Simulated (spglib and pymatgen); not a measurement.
```cif
data_Li4Zn12
_chemical_formula_sum 'Li4 Zn12'
_space_group_name_H-M_alt 'Fm-3m'
_space_group_IT_number 225
_space_group_name_Hall '-F 4 2 3'
_cell_length_a 6.02222
_cell_length_b 6.02222
_cell_length_c 6.02222
_cell_angle_alpha 90.000
_cell_angle_beta 90.000
_cell_angle_gamma 90.000
loop_
_atom_site_label
_atom_site_type_symbol
_atom_site_symmetry_multiplicity
_atom_site_Wyckoff_symbol
_atom_site_fract_x
_atom_site_fract_y
_atom_site_fract_z
_atom_site_occupancy
Li1 Li 4 a 0.00000 0.00000 0.00000 1
Zn1 Zn 8 c 0.25000 0.25000 0.25000 1
Zn2 Zn 4 b 0.50000 0.50000 0.50000 1
```

Problem. How many optical modes are there at Γ, of which symmetry, and which show in IR and Raman spectra?

Solution. Point group m-3m, 4 atoms in the primitive cell, 12 modes. Γ = T2g + 3T1u. Acoustic: T1u. IR active: 2T1u. Raman active: T2g. Silent: none. (Labels as in phonopy's character tables, standard setting.)

The structure is the DFT-relaxed one (GGA, GGA+U or r2SCAN) of Materials Project entry mp-865907. Worked out with spglib and pymatgen to 0.01 Å.
